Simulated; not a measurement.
Band structure of La2CdNi2 (P1, 5 atoms in the cell).

```yaml
crystal:
  lattice:
    - [2.00259, -7.46682, 0.00000]
    - [2.00259, 7.46682, 0.00000]
    - [0.00000, 0.00000, 3.84018]
  atoms:
    - { symbol: La, position: [0.63265, 0.36114, 0.49340] }
    - { symbol: La, position: [0.36622, 0.63907, 0.50186] }
    - { symbol: Cd, position: [0.00025, 0.00027, 0.99647] }
    - { symbol: Ni, position: [0.79554, 0.20033, 0.00351] }
    - { symbol: Ni, position: [0.20534, 0.79919, 0.00477] }
```

Method of the run: PBEsol, PAW files made with PBE (plane waves).

Settings: kpoints.mp_grid.grid = 4 4 4; hamiltonian.xc = pbesol; hamiltonian.pseudopotentials = {kind: paw} (an earlier, softer set of the program's PAW files); scf.occupations.method = fermi_dirac; scf.occupations.width = 0.0073 Ry; kpoints.band_path.npoints = 8.

The starting cell comes from a database of computed structures (which also holds hypothetical and non-ambient phases and stackings), without a prior relaxation at this level. Its atoms were displaced at random from the sites of space group no. 65. Spin polarisation is off.

Levels in eV from the Fermi level, bands 36 to 43:
```json
[
 {"point": "Γ", "36": "-1.29", "37": "-1.05", "38": "-0.71", "39": "0.33", "40": "0.89", "41": "1.21", "42": "1.45", "43": "1.54"},
 {"point": "X", "36": "-1.22", "37": "-1.13", "38": "-1.02", "39": "-0.13", "40": "0.39", "41": "0.89", "42": "1.47", "43": "1.62"},
 {"point": "S", "36": "-1.35", "37": "-1.28", "38": "-0.86", "39": "-0.20", "40": "0.38", "41": "1.10", "42": "1.19", "43": "1.54"},
 {"point": "R", "36": "-1.18", "37": "-1.15", "38": "-0.95", "39": "-0.64", "40": "-0.44", "41": "0.18", "42": "0.80", "43": "1.01"},
 {"point": "A", "36": "-1.16", "37": "-0.95", "38": "-0.78", "39": "-0.62", "40": "-0.21", "41": "0.04", "42": "0.40", "43": "0.75"},
 {"point": "Z", "36": "-1.13", "37": "-1.07", "38": "-0.67", "39": "0.00", "40": "0.06", "41": "0.62", "42": "0.99", "43": "1.66"},
 {"point": "Y", "36": "-1.30", "37": "-1.03", "38": "-0.44", "39": "0.39", "40": "1.01", "41": "1.03", "42": "1.08", "43": "1.75"},
 {"point": "X1", "36": "-1.22", "37": "-1.13", "38": "-1.02", "39": "-0.13", "40": "0.39", "41": "0.89", "42": "1.47", "43": "1.62"},
 {"point": "A1", "36": "-1.16", "37": "-0.95", "38": "-0.78", "39": "-0.62", "40": "-0.21", "41": "0.04", "42": "0.40", "43": "0.75"},
 {"point": "T", "36": "-1.13", "37": "-1.09", "38": "-1.06", "39": "-0.62", "40": "-0.01", "41": "0.29", "42": "0.68", "43": "1.11"}
]
```

Bands cross the Fermi level along this path, so the cell is metallic at this level.

Keys are those of the program.
